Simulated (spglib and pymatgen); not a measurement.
Film: SbTePd, P2₁3 (No. 198), a = b = c = 6.6066 Å, α = β = γ = 90.00°.

Substrate: Cu, Fm-3m (No. 225), a = b = c = 3.5774 Å, α = β = γ = 90.00°; face (110).

### Question
How well do low-index faces of SbTePd match Cu (110)? Give a small common cell within about 3 % in length and 1 % in angle.

### Answer
One answer among several that fit: lattice matching after Zur and McGill, cells up to 250 Å², about 3 % in length and 1 % in angle, strain as put on the film; geometry alone, chemistry at the interface ignored.

| film face | film meshes | substrate meshes | area (Å²) | side 1 (Å) | side 2 (Å) | angle (°) | strain 1 (%) | strain 2 (%) |
|---|---|---|---|---|---|---|---|---|
| (001) | none | – | – | – | – | – | – | – |
| (110) | 4 | 27 | 244.3 | 13.14 | 18.59 | 90.0 | -0.5 | -0.5 |
| (111) | none | – | – | – | – | – | – | – |
| (211) | none | – | – | – | – | – | – | – |

Cu: Coordinates from mp-30 of the Materials Project (computed, not measured).

Coordinates from mp-10850 of the Materials Project (computed, not measured). (spglib and pymatgen; tolerance 0.01 Å.)
